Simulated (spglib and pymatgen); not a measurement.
# Tm(BRu)4 in I4₁/acd

```cif
data_B32Ru32Tm8
_chemical_formula_sum 'Tm8 B32 Ru32'
_space_group_name_H-M_alt 'I41/acd :1'
_space_group_IT_number 142
_space_group_name_Hall 'I 4bw 2aw -1bw'
_cell_length_a 7.42150
_cell_length_b 7.42150
_cell_length_c 14.96573
_cell_angle_alpha 90.000
_cell_angle_beta 90.000
_cell_angle_gamma 90.000
loop_
_atom_site_label
_atom_site_type_symbol
_atom_site_symmetry_multiplicity
_atom_site_Wyckoff_symbol
_atom_site_fract_x
_atom_site_fract_y
_atom_site_fract_z
_atom_site_occupancy
Tm1 Tm 8 b 0.00000 0.00000 0.25000 1
B1 B 32 g 0.16753 0.14016 0.08127 1
Ru1 Ru 32 g 0.11520 0.35075 0.18836 1
```

Problem. Decompose the zone-centre vibrations into irreducible representations and say which are IR or Raman active.

Solution. Point group 4/mmm, 36 atoms in the primitive cell, 108 modes. Γ = 6A1g + 7A2g + 7B1g + 6B2g + 14Eg + 6A1u + 7A2u + 7B1u + 6B2u + 14Eu. Acoustic: A2u + Eu. IR active: 6A2u + 13Eu. Raman active: 6A1g + 7B1g + 6B2g + 14Eg. Silent: 7A2g + 6A1u + 7B1u + 6B2u. (Labels as in phonopy's character tables, standard setting.)

Coordinates from mp-1197448 of the Materials Project (computed, not measured). By spglib and pymatgen, symprec 0.01 Å.
